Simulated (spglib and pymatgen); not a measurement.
LuNi4Sn structure problem

```
LuNi4Sn
1.0
    0.00000     3.49547     3.49547
    3.49547     0.00000     3.49547
    3.49547     3.49547     0.00000
Lu Ni Sn
1 4 1
Direct
  0.00000   0.00000   0.00000
  0.37521   0.87437   0.37521
  0.37521   0.37521   0.87437
  0.37521   0.37521   0.37521
  0.87437   0.37521   0.37521
  0.75000   0.75000   0.75000
```

Task: Compute the reciprocal basis b1, b2, b3 (a_i·b_j = 2π δ_ij).

Result: rows in 1/Å:
```
-0.8988   0.8988   0.8988
 0.8988  -0.8988   0.8988
 0.8988   0.8988  -0.8988
```

Zone volume 2.904 Å⁻³.

Task: Reduce the Γ-centred 12×12×12 Monkhorst–Pack mesh by symmetry and time reversal: how many points are left?

Result: 72 of 1728.

Task: Which high-symmetry points and path would a band plot use?

Result: This is not unique; one that fits is the path of Hinuma et al. (seekpath, lattice type cF2): Γ–X, X–U, K–Γ, Γ–L, L–W, W–X.

| point | k1 | k2 | k3 |
|---|---|---|---|
| Γ | 0.0000 | 0.0000 | 0.0000 |
| X | 0.5000 | 0.0000 | 0.5000 |
| U | 0.6250 | 0.2500 | 0.6250 |
| K | 0.3750 | 0.3750 | 0.7500 |
| L | 0.5000 | 0.5000 | 0.5000 |
| W | 0.5000 | 0.2500 | 0.7500 |

Coordinates from mp-568552 of the Materials Project (computed, not measured). (spglib and pymatgen; tolerance 0.01 Å.)
